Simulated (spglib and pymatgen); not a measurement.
Data:

```
TlBi2Cl7
1.0
    7.02818     0.00000     0.00000
    2.55821     8.35985     0.00000
    3.26214     1.79923    10.12924
Tl Bi Cl
2 4 14
Direct
  0.05840   0.66760   0.12800
  0.94160   0.33240   0.87200
  0.31480   0.12900   0.16260
  0.68520   0.87100   0.83740
  0.42880   0.75490   0.52720
  0.57120   0.24510   0.47280
  0.73870   0.01830   0.01150
  0.26130   0.98170   0.98850
  0.91980   0.24540   0.20330
  0.08020   0.75460   0.79670
  0.18580   0.84900   0.36220
  0.81420   0.15100   0.63780
  0.35100   0.04970   0.64570
  0.64900   0.95030   0.35430
  0.29040   0.34780   0.31880
  0.70960   0.65220   0.68120
  0.69810   0.54870   0.38200
  0.30190   0.45130   0.61800
  0.34060   0.37200   0.97240
  0.65940   0.62800   0.02760
```

**Question.** What is the symmetry of this crystal? Give space group, standard cell and sites.

**Answer.** Triclinic, point group -1, Pearson symbol aP20; the primitive cell holds 20 atoms. Sites, in one of the equivalent choices of origin:

Space group P-1 (No. 2); a = 7.028 Å, b = 8.743 Å, c = 10.793 Å, α = 75.65°, β = 72.41°, γ = 72.99°

```json
[
 {"atom": "Tl", "site": "2i", "symmetry": "1", "x": "0.0584", "y": "0.6676", "z": "0.1280"},
 {"atom": "Bi", "site": "2i", "symmetry": "1", "x": "0.3148", "y": "0.1290", "z": "0.1626"},
 {"atom": "Bi", "site": "2i", "symmetry": "1", "x": "0.5712", "y": "0.2451", "z": "0.4728"},
 {"atom": "Cl", "site": "2i", "symmetry": "1", "x": "0.7387", "y": "0.0183", "z": "0.0115"},
 {"atom": "Cl", "site": "2i", "symmetry": "1", "x": "0.9198", "y": "0.2454", "z": "0.2033"},
 {"atom": "Cl", "site": "2i", "symmetry": "1", "x": "0.1858", "y": "0.8490", "z": "0.3622"},
 {"atom": "Cl", "site": "2i", "symmetry": "1", "x": "0.3510", "y": "0.0497", "z": "0.6457"},
 {"atom": "Cl", "site": "2i", "symmetry": "1", "x": "0.2904", "y": "0.3478", "z": "0.3188"},
 {"atom": "Cl", "site": "2i", "symmetry": "1", "x": "0.3019", "y": "0.4513", "z": "0.6180"},
 {"atom": "Cl", "site": "2i", "symmetry": "1", "x": "0.6594", "y": "0.6280", "z": "0.0276"}
]
```

Structure: Materials Project mp-1189438, relaxed with DFT. By spglib and pymatgen, symprec 0.01 Å.
